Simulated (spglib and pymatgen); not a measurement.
```
CELL_PARAMETERS angstrom
      2.01993    -6.10466     0.00000
      2.01993     6.10466     0.00000
      0.00000     0.00000     5.32720
ATOMIC_POSITIONS crystal
  La 0.36950 0.63050 0.25000
  La 0.63050 0.36950 0.75000
  Mn 0.90659 0.09341 0.75000
  Mn 0.09341 0.90659 0.25000
  N  0.46592 0.85202 0.75000
  N  0.53408 0.14798 0.25000
  N  0.85202 0.46592 0.25000
  N  0.14798 0.53408 0.75000
  N  0.00000 0.00000 0.00000
  N  0.00000 0.00000 0.50000
```

Q: Compute the reciprocal basis b1, b2, b3 (a_i·b_j = 2π δ_ij).

A: rows in 1/Å:
```
 1.5553  -0.5146   0.0000
 1.5553   0.5146   0.0000
 0.0000   0.0000   1.1795
```

Zone volume 1.888 Å⁻³.

Q: How many irreducible k-points remain of a Γ-centred 6×6×4 mesh, with time reversal?

A: 39 of 144.

Structure: Materials Project mp-989554, relaxed with DFT. (spglib and pymatgen; tolerance 0.01 Å.)
